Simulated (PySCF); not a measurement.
Gas-phase reaction: 3 Ga2O + 3 Br2 → 6 GaBr + O3

Method: PySCF energies plus ideal-gas RRHO corrections (1 bar). † marks an energy on the PBE0/def2-TZVP geometry and frequencies; other levels use their own. MP2 freezes the core. 6-31G* has spherical d functions here. All species are closed-shell singlets. Br, Ga: all electrons, no relativistic terms. MP2 isn't extrapolated to the basis-set limit; its ΔH°(298 K) is 162.9 kJ in def2-SVP and 201.9 kJ in def2-TZVPP. The harmonic model lacks anharmonicity and excited electronic states, which grow with temperature; levels with a mode under 35 cm⁻¹ are left out. Strong static correlation: O3. Soft modes under 120 cm⁻¹ make the harmonic entropy rough for Ga2O.

| level | ΔE electronic, kJ | ΔH°(298 K), kJ | ΔS°(298 K), J/K | ΔG°(600 K), kJ |
|---|---|---|---|---|
| BLYP/def2-TZVP† | 148 | 147 | 151 | 58 |
| HF/6-31G* | 175 | 176 | 143 | 92 |
| MP2/def2-TZVPP† | 203 | 202 | 151 | 113 |
| PBE/def2-TZVP† | 120 | 119 | 151 | 30 |
| PBE0/def2-SVP† | 135 | 134 | 151 | 45 |
| r2SCAN/def2-TZVP† | 156 | 155 | 151 | 66 |
| LDA/def2-TZVP† | 178 | 178 | 151 | 89 |
| ωB97M-V/def2-TZVP† | 210 | 209 | 151 | 120 |
ΔH° is lowest at PBE/def2-TZVP† and highest at ωB97M-V/def2-TZVP†. No reference value is set beside these.
